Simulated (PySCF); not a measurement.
Gas-phase reaction: BF + BH2F + F2 + 2 O → 2 BF2OH

Method: PySCF energies (xtb for GFN2) plus ideal-gas RRHO corrections (1 bar). † marks an energy on the PBE0/def2-TZVP geometry and frequencies; other levels use their own. CCSD(T) freezes the core. Open shells (unrestricted): O (multiplicity 3, electronic degeneracy 9); the rest are closed-shell singlets. GFN2 has no spin-polarisation term. Spin-orbit splitting is ignored; it lowers the true energy and changes the entropy of O. B3LYP is the form with VWN-RPA correlation. BH2F, BF2OH: computed as isolated molecules; such fragments, hydroxides, amides, oligomers or adducts are transient or little studied in the gas. CCSD(T) isn't extrapolated to the basis-set limit; its ΔH°(298 K) is -2188.7 kJ in def2-SVP and -2217.2 kJ in def2-TZVPP. The harmonic model lacks anharmonicity and excited electronic states, which grow with temperature; levels with a mode under 35 cm⁻¹ are left out. Internal rotation in BF2OH is treated as a harmonic vibration of one conformer, which makes the entropy rough.

```
level                ΔE electronic, kJ  ΔH°(298 K), kJ  ΔS°(298 K), J/K  ΔG°(1000 K), kJ
-------------------  -----------------  --------------  ---------------  ---------------
B3LYP/def2-TZVP†                 -2267           -2226             -403            -1818
BLYP/def2-TZVP†                  -2244           -2203             -403            -1795
CCSD(T)/def2-SVP†                -2230           -2189             -403            -1780
CCSD(T)/def2-TZVPP†              -2258           -2217             -403            -1809
GFN2-xTB                         -2782           -2748             -400            -2344
M06-2X/def2-TZVP†                -2352           -2311             -403            -1903
PBE/def2-SVP                     -2370           -2330             -403            -1923
PBE0/def2-QZVP†                  -2312           -2271             -403            -1862
PBE0/def2-SVP†                   -2347           -2306             -403            -1898
ωB97M-V/def2-TZVP†               -2299           -2258             -403            -1850
```
ΔH° is lowest at GFN2-xTB and highest at CCSD(T)/def2-SVP†. No reference value is set beside these.
